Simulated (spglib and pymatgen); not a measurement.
```
Rb2AgSbCl6
1.0
    0.00000     5.37989     5.37989
    5.37989     0.00000     5.37989
    5.37989     5.37989     0.00000
Rb Ag Sb Cl
2 1 1 6
Direct
  0.75000   0.75000   0.75000
  0.25000   0.25000   0.25000
  0.50000   0.50000   0.50000
  0.00000   0.00000   0.00000
  0.75267   0.24733   0.24733
  0.24733   0.75267   0.75267
  0.24733   0.75267   0.24733
  0.75267   0.24733   0.75267
  0.24733   0.24733   0.75267
  0.75267   0.75267   0.24733
```

Q: What is the symmetry of this crystal? Give space group, standard cell and sites.

A: Cubic, point group m-3m, Pearson symbol cF40; the primitive cell holds 10 atoms. Sites, in one of the equivalent choices of origin:

Space group Fm-3m (No. 225); a = 10.7598 Å, b = 10.7598 Å, c = 10.7598 Å, α = 90.00°, β = 90.00°, γ = 90.00°

```
atom  site  symmetry       x       y       z
----  ----  --------  ------  ------  ------
Rb      8c      -43m  0.2500  0.2500  0.2500
Ag      4b      m-3m  0.5000  0.5000  0.5000
Sb      4a      m-3m  0.0000  0.0000  0.0000
Cl     24e      4m.m  0.0000  0.0000  0.2473
```

Structure: Materials Project mp-1110803, relaxed with DFT. Worked out with spglib and pymatgen to 0.01 Å.
